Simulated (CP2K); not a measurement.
Band structure of ZnS (P1, 2 atoms in the cell).

```
CELL_PARAMETERS angstrom
      3.80945     0.00000     0.00000
      1.90472     3.29908     0.00000
      1.90472     1.09969     3.11040
ATOMIC_POSITIONS crystal
  Zn 0.00423 0.99454 0.00127
  S  0.24577 0.25546 0.24874
```

Method of the run: PBE, GPW, DZVP-MOLOPT-SR-GTH basis, GTH-PBE potentials (GTH_POTENTIALS) run with CP2K 2026.2.

Settings: CUTOFF = 600 Ry; REL_CUTOFF = 50 Ry; SMEAR/METHOD = FERMI_DIRAC; ELECTRONIC_TEMPERATURE = 580.23 K; KPOINTS/SCHEME = MONKHORST-PACK 7 7 7; XC_FUNCTIONAL = PBE; Zn/BASIS_SET = DZVP-MOLOPT-SR-GTH-q12; Zn/POTENTIAL = GTH-PBE-q12; S/BASIS_SET = DZVP-MOLOPT-SR-GTH-q6; S/POTENTIAL = GTH-PBE-q6; METHOD = GPW; EPS_DEFAULT = 1e-10; EXTRAPOLATION = USE_GUESS; NGRIDS = 5.

The starting cell comes from a database of computed structures (which also holds hypothetical and non-ambient phases and stackings), without a prior relaxation at this level. Its atoms were displaced at random from the sites of space group no. 216. Values carry the incompleteness of an atom-centred basis.

### Question
Predict the gap along the standard path and the places of the band edges.

### Answer
The gap along the path is 2.10 eV, direct at Γ to within 0.01 eV.

Levels in eV from the top of the valence band on the SCF mesh, bands 6 to 10:
| point | 6 | 7 | 8 | 9 | 10 |
|---|---|---|---|---|---|
| Γ | -5.96 | -0.07 | -0.02 | 0.00 | 2.10 |
| X | -5.74 | -4.66 | -2.31 | -2.29 | 3.36 |
| W | -5.55 | -4.69 | -2.87 | -2.79 | 5.71 |
| K | -5.61 | -4.72 | -3.21 | -1.88 | 4.16 |
| L | -5.76 | -5.41 | -0.99 | -0.85 | 3.33 |
| U | -5.61 | -4.75 | -3.24 | -1.86 | 4.24 |

Higher empty bands are left out: an atom-centred basis made for the valence describes them poorly.
